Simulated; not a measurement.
Checking a run of the unnamed code on K (P-1, 2 atoms in the cell). The aim is a self-consistent single point with DFT, PBEsol, plane waves, default PAW files made with PBE.

Cell that was meant: a = 6.2120 Å, b = 6.2120 Å, c = 6.2120 Å, α = 97.44°, β = 97.44°, γ = 137.81°.

Part of the input:

Input for the unnamed code:
```yaml
    - [4.098109, -4.098109, 2.235977]
    - [4.098109, 4.098109, -2.235977]
  atoms:
    - { symbol: K, position_ang: [0.739971, 0.245321, 0.493270] }
    - { symbol: K, position_ang: [0.010028, 0.004676, 0.006733] }
basis:
  ecutwfc: 30.9 Ry
kpoints:
```

Output (repeated stretches shortened):

```
WARN dft: RAYON_NUM_THREADS=1 ignored (pool sized by the plan → 1); use --threads N
Pseudopotentials: kind: paw
   [... lines left out ...]
k-points: 244 of 486
PAW frozen core: K, regenerated for the run's functional, and the local potential with it
Initial density: superposition of atomic densities (neutral atoms: chi_scale 0, normalization atom), corrected by the library's trained network
Initial wavefunctions: pseudopotential atomic-orbital guess
Eigensolver: davidson
Functional: x = pbesol(κ = 0.804, μ = 0.12345679012345678), c = pbesol(β = 0.046)
SCF iter   1: F=—  HF=-9983.561836 eV  |F-HF|=—  |Δ(HF+E_count)|=         —  Δρ=1.43e0  dr2=1.03e4  ethr=1.77e-3  ⟨swp⟩=60.8  Hψ=157903  notcnv=0  defer=135
all-band conjugate gradients solve this SCF's bands
preconditioner: auto → none
SCF iter   2: F=—  HF=-3735.723128 eV  |F-HF|=—  |Δ(HF+E_count)|=    6.25e3  Δρ=8.44e-1  dr2=1.30e3  ethr=1.77e-3  ⟨swp⟩=24.1  Hψ=100408  notcnv=0  defer=473
   [... lines left out ...]
SCF iter  11: F=—  HF=-2880.950822 eV  |F-HF|=—  |Δ(HF+E_count)|=   1.34e-4  Δρ=9.00e-5  dr2=2.75e-5  ethr=5.20e-7  ⟨swp⟩=3.2  Hψ=6246  notcnv=0
SCF iter  12: F=—  HF=-2880.950821 eV  |F-HF|=—  |Δ(HF+E_count)|=   1.22e-6  Δρ=2.27e-5  dr2=1.94e-6  ethr=1.53e-7  ⟨swp⟩=1.9  Hψ=3610  notcnv=0
SCF iter  13: F=-2880.950821 eV  HF=-2880.950821 eV  |F-HF|=2.32e-8  |Δ(HF+E_count)|=   5.30e-8  Δρ=4.73e-6  dr2=4.33e-8  ethr=5.56e-10  ⟨swp⟩=12.3  Hψ=36038  notcnv=0
SCF 1 converged in 13 iterations: F = -2880.950821 eV  dr2 = 4.33e-8
Free energy (F): -2880.950821 eV
Internal energy: -2880.852566 eV  (E = F + TS)
E sigma→0 (E₀):  -2880.901693 eV
Entropy (-TS):   -0.098255 eV (-49.128 meV/atom)
Fermi energy:    0.243861 eV
--- Forces (eV/Å), atoms counted from 1 ---
  atom   1  K    469.92558881   154.90261449   312.90579244
  atom   2  K   -469.92558881  -154.90261449  -312.90579244
--- Stress (GPa, compression-positive) ---
      365.423838     120.703616     243.648404
      120.703614      39.366945      80.323353
      243.648392      80.323351     161.059144
  P = ⅓ Tr σ = 188.6166 GPa (1886.166 kbar)
  The stress holds the Pulay correction. Without it, at fixed plane waves, as pw.x and ABINIT print it: P = 188.4449 GPa
```

Problem. Is anything amiss in this input, and did it matter?

Solution. The run is not sound. The fault is this: fractional positions typed under position_ang. The same three numbers mean different points as fractional and as Cartesian coordinates. To fix it, make label and numbers agree, by changing either. The run converged in 13 iterations without an error; against the sound input the free energy goes up by 75.5 eV/atom, the pressure goes from -0.06 to 188.6 GPa and the largest force goes from 0.048 to 585.4 eV/Å.

An input that runs soundly differs in these lines (not the only fix; some lines may just follow from the change or write a value another way):
```diff
-    - { symbol: K, position_ang: [0.739971, 0.245321, 0.493270] }
-    - { symbol: K, position_ang: [0.010028, 0.004676, 0.006733] }
+    - { symbol: K, position: [0.739969, 0.245325, 0.493269] }
+    - { symbol: K, position: [0.010031, 0.004675, 0.006731] }
```

With that input, the run converged in 6 iterations: free energy E − TS (on the zero of these files) -3031.9362 eV; Fermi level (on the code's own zero) 1.64 eV; pressure -0.06 GPa; largest force (vector length) 0.048 eV/Å (DFT, PBEsol, plane waves, default PAW files made with PBE).

On the sound input: the starting cell was generated: these elements placed on a structure prototype, without a prior relaxation; it need not be a known phase or ordering of this composition. Its atoms were displaced at random. The unnamed code's pressure includes its estimate of the finite-basis (Pulay) stress.
